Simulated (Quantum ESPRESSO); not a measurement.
K₃ScBr₆, space group Fm-3m (No. 225):

```
CELL_PARAMETERS angstrom
      0.00000     5.69843     5.69843
      5.69843     0.00000     5.69843
      5.69843     5.69843     0.00000
ATOMIC_POSITIONS crystal
  K  0.75000 0.75000 0.75000
  K  0.25000 0.25000 0.25000
  K  0.50000 0.50000 0.50000
  Sc 0.00000 0.00000 0.00000
  Br 0.76852 0.23148 0.23148
  Br 0.23148 0.76852 0.76852
  Br 0.23148 0.76852 0.23148
  Br 0.76852 0.23148 0.76852
  Br 0.23148 0.23148 0.76852
  Br 0.76852 0.76852 0.23148
```
The cell comes from the Materials Project (a computed structure). It is K3ScBr6 in Fm-3m; whether this form has been observed was not checked. Stability against distortions was not tested. The run has no spin polarisation.

```tsv
site	Wyckoff letter	site symmetry
K1	c	-43m
K2	b	m-3m
Sc	a	m-3m
Br	e	4mm
```

Cores are frozen. Against all-electron runs on small test molecules, this scheme's |Vzz| missed by −5 % on Br.

Q: Where does symmetry force the field gradient to vanish or to be axial, and what does a PBE PAW density (pw.x of a modified build of Quantum ESPRESSO, JTH datasets) with the all-electron reconstruction of Petrilli and co-workers give?

A: 
```csv
site,by symmetry,Vzz (a.u.),η_Q
K1,vanishes (cubic site),0,–
K2,vanishes (cubic site),0,–
Sc,vanishes (cubic site),0,–
Br,"axial, η = 0 (an axis of order 3 or more)",1.036,0.00
```
